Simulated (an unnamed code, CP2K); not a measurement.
An unnamed-code input for a self-consistent single point of AlAsO4 (P1, 6 atoms in the cell) (DFT, LDA (PW92), plane waves, PAW files made with PBE):

Input for the unnamed code:
```yaml
# AlAsO4
crystal:
  lattice:
    - [-2.539045, 2.539045, 3.764080]
    - [2.539045, -2.539045, 3.764080]
    - [2.539045, 2.539045, -3.764080]
  atoms:
    - { symbol: Al, position: [0.002469, -0.005562, 0.014403] }
    - { symbol: As, position: [0.720389, 0.241833, 0.475118] }
    - { symbol: O, position: [0.863920, 0.265184, 0.883171] }
    - { symbol: O, position: [0.742308, 0.608440, 0.601139] }
    - { symbol: O, position: [0.377262, 1.001372, 0.119402] }
    - { symbol: O, position: [0.043651, 0.138732, 0.406766] }
kpoints:
  mp_grid: { grid: [4, 4, 5] }
hamiltonian:
  xc: lda
  pseudopotentials: { paw: { folder: ./paw }, kind: paw }
scf:
  occupations: { method: fermi_dirac, width: 0.05 }
output:
  forces: true
  eigenvalues: true
  stress: true
```

### Question
Translate this input to CP2K.

### Answer
One input that does it (others would too):

```
&GLOBAL
  PROJECT scf
  RUN_TYPE ENERGY_FORCE
  PRINT_LEVEL MEDIUM
&END GLOBAL
&FORCE_EVAL
  METHOD Quickstep
  STRESS_TENSOR ANALYTICAL
  &DFT
    BASIS_SET_FILE_NAME BASIS_MOLOPT
    POTENTIAL_FILE_NAME GTH_POTENTIALS
    &QS
      METHOD GPW
      EPS_DEFAULT 1E-10
    &END QS
    &MGRID
      CUTOFF 450
      REL_CUTOFF 50
      NGRIDS 5
    &END MGRID
    &SCF
      SCF_GUESS ATOMIC
      EPS_SCF 1E-6
      MAX_SCF 100
      ADDED_MOS 6
      &DIAGONALIZATION
        ALGORITHM STANDARD
      &END DIAGONALIZATION
      &MIXING
        METHOD BROYDEN_MIXING
        ALPHA 0.3
        NBUFFER 8
        BETA 1.5
      &END MIXING
      &SMEAR ON
        METHOD FERMI_DIRAC
        ELECTRONIC_TEMPERATURE [K] 580.23
      &END SMEAR
    &END SCF
    &KPOINTS
      SCHEME MONKHORST-PACK 4 4 5
      GAMMA_CENTERED T
    &END KPOINTS
    &XC
      &XC_FUNCTIONAL PADE
      &END XC_FUNCTIONAL
    &END XC
    &PRINT
      &MO
        EIGENVALUES T
        OCCUPATION_NUMBERS T
        NDIGITS 8
        FILENAME mo
        &EACH
          QS_SCF 0
        &END EACH
        ADD_LAST NUMERIC
      &END MO
      &MULLIKEN ON
      &END MULLIKEN
    &END PRINT
  &END DFT
  &SUBSYS
    &CELL
      A 5.20209500 0.00000000 0.00000000
      B 0.24505500 5.19632000 0.00000000
      C -2.72357500 -2.59816000 3.59075200
      PERIODIC XYZ
    &END CELL
    &COORD
      Al      -0.02774667    -0.06632323     0.05171760
      As       2.51277489     0.02220907     1.70603091
      O        2.15379612    -0.91663864     3.17124803
      O        2.37341085     1.59979364     2.15854107
      O        1.88274368     4.89322385     0.42874297
      O       -0.84678409    -0.33594728     1.46059583
    &END COORD
    &KIND Al
      BASIS_SET DZVP-MOLOPT-SR-GTH
      POTENTIAL GTH-PADE-q3
    &END KIND
    &KIND As
      BASIS_SET DZVP-MOLOPT-SR-GTH
      POTENTIAL GTH-PADE-q5
    &END KIND
    &KIND O
      BASIS_SET DZVP-MOLOPT-SR-GTH
      POTENTIAL GTH-PADE-q6
    &END KIND
  &END SUBSYS
  &PRINT
    &FORCES ON
    &END FORCES
    &STRESS_TENSOR ON
    &END STRESS_TENSOR
  &END PRINT
&END FORCE_EVAL
```

Basis, cutoffs, solver keys and any potentials are the target program's own. This input uses DFT LDA (Pade form), GPW, DZVP-MOLOPT-SR-GTH basis, GTH-PADE potentials (GTH_POTENTIALS). LDA parametrisations can differ slightly between programs.

The starting cell comes from a database of computed structures (which also holds hypothetical and non-ambient phases and stackings), without a prior relaxation at this level. Its atoms were displaced at random from the sites of space group no. 82.
